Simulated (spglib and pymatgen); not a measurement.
**Cs₂LiBiBr₆: a form to analyse**

Space group Fm-3m (No. 225); a = b = c = 11.346 Å, α = β = γ = 90.00°

```tsv
atom	site	symmetry	x	y	z
Cs	8c	-43m	0.2500	0.2500	0.2500
Li	4b	m-3m	0.5000	0.5000	0.5000
Bi	4a	m-3m	0.0000	0.0000	0.0000
Br	24e	4m.m	0.0000	0.0000	0.2536
```

Question: Which reflections appear in the electron diffraction pattern down [112]?

Answer: one of each Friedel pair, out to 0.52 1/Å (kinematic intensities, thin crystal, no double diffraction; above 0.5 % of the strongest):

| hkl | g (1/Å) | d (Å) | I (%) |
|---|---|---|---|
| 1 1 -1 | 0.153 | 6.550 | 4.7 |
| 2 -2 0 | 0.249 | 4.011 | 22 |
| 3 -1 -1 | 0.292 | 3.421 | 4.5 |
| 1 -3 1 | 0.292 | 3.421 | 4.5 |
| 2 2 -2 | 0.305 | 3.275 | 88 |
| 4 0 -2 | 0.394 | 2.537 | 0.9 |
| 0 4 -2 | 0.394 | 2.537 | 0.9 |
| 3 3 -3 | 0.458 | 2.183 | 4.0 |
| 4 -4 0 | 0.499 | 2.006 | 100 |
| 5 1 -3 | 0.521 | 1.918 | 1.8 |
| 5 -3 -1 | 0.521 | 1.918 | 1.8 |
| 3 -5 1 | 0.521 | 1.918 | 1.8 |
| 1 5 -3 | 0.521 | 1.918 | 1.8 |

Structure: Materials Project mp-1111865, relaxed with DFT. Worked out with spglib and pymatgen to 0.01 Å.
